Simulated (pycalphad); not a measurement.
# Phase fractions of Mg-7.36Cu-0.24Zn (at.%)

All values are pycalphad results on the COST 507 light-alloy database (1999) (1 atm), not direct measurements. The database dates from 1999; later assessments differ in places, in temperatures and in the compounds included. Amounts are mole fractions of atoms. Kinetics are ignored, which matters at the lower temperatures.

```json
[
 {"T (°C)": "597", "liquid": "1.000", "hcp": "-", "CUMG2": "-", "LAVES_C15": "-"},
 {"T (°C)": "557", "liquid": "0.750", "hcp": "0.250", "CUMG2": "-", "LAVES_C15": "-"},
 {"T (°C)": "517", "liquid": "0.549", "hcp": "0.451", "CUMG2": "-", "LAVES_C15": "-"},
 {"T (°C)": "477", "liquid": "0.087", "hcp": "0.734", "CUMG2": "0.179", "LAVES_C15": "-"},
 {"T (°C)": "437", "liquid": "-", "hcp": "0.780", "CUMG2": "0.220", "LAVES_C15": "-"},
 {"T (°C)": "397", "liquid": "-", "hcp": "0.780", "CUMG2": "0.220", "LAVES_C15": "-"},
 {"T (°C)": "357", "liquid": "-", "hcp": "0.779", "CUMG2": "0.221", "LAVES_C15": "-"},
 {"T (°C)": "317", "liquid": "-", "hcp": "0.779", "CUMG2": "0.220", "LAVES_C15": "0.001"},
 {"T (°C)": "277", "liquid": "-", "hcp": "0.779", "CUMG2": "0.219", "LAVES_C15": "0.002"},
 {"T (°C)": "237", "liquid": "-", "hcp": "0.779", "CUMG2": "0.218", "LAVES_C15": "0.003"},
 {"T (°C)": "197", "liquid": "-", "hcp": "0.779", "CUMG2": "…", "LAVES_C15": "…"},
 {"T (°C)": "157", "liquid": "-", "hcp": "0.779", "CUMG2": "0.216", "LAVES_C15": "0.005"},
 {"T (°C)": "117", "liquid": "-", "hcp": "0.779", "CUMG2": "0.216", "LAVES_C15": "0.006"},
 {"T (°C)": "77", "liquid": "-", "hcp": "0.779", "CUMG2": "0.215", "LAVES_C15": "0.006"}
]
```

Some entries are withheld; supply them.


- 197, CUMG2: 0.217
- 197, LAVES_C15: 0.004

Database names, with the compositions (at.%) that they take in these runs: CUMG2: Mg 67 Cu 33; LAVES_C15: Zn 33-36 Mg 33 Cu 30-33.
